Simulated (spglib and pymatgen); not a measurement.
## RbCaHfF7 in Cmcm

Space group Cmcm (No. 63); a = 6.859 Å, b = 11.059 Å, c = 8.500 Å, α = β = γ = 90.00°

```
atom  site  symmetry       x       y       z
----  ----  --------  ------  ------  ------
Rb      4a     2/m..  0.0000  0.0000  0.0000
Ca      4c       m2m  0.0000  0.3091  0.2500
Hf      4c       m2m  0.0000  0.6950  0.2500
F       8g       ..m  0.2090  0.1424  0.2500
F       4c       m2m  0.0000  0.5125  0.2500
F       8f       m..  0.0000  0.7043  0.0152
F       8g       ..m  0.3257  0.3490  0.2500
```

Q: What layers does a cut along (100) meet, and what is the surface unit cell?

A: Surface mesh 8.500 Å × 11.059 Å, angle 90.0°, area 94.00 Å². The stacking repeats (up to a lateral shift) every 3.429 Å. Layers (atoms within 0.1 Å grouped), per mesh:

| layer | height (Å) | atoms | formal charge | gap to next (Å) |
|---|---|---|---|---|
| 1 | 0.00 | F2 | -2 | 0.24 |
| 2 | 0.24 | F2 | -2 | 0.56 |
| 3 | 0.80 | F2 | -2 | 0.24 |
| 4 | 1.04 | F2 | -2 | 1.20 |
| 5 | 2.23 | Ca2 F6 Hf2 Rb2 | +8 | 1.20 |

With formal charges Rb +1, Ca +2, Hf +4, F -1: the layers are charged, but a repeat unit that starts at layer 3 has no dipole, Tasker type II (non-polar for that cut).

The structure is the DFT-relaxed one (GGA, GGA+U or r2SCAN) of Materials Project entry mp-1209253. By spglib and pymatgen, symprec 0.01 Å.
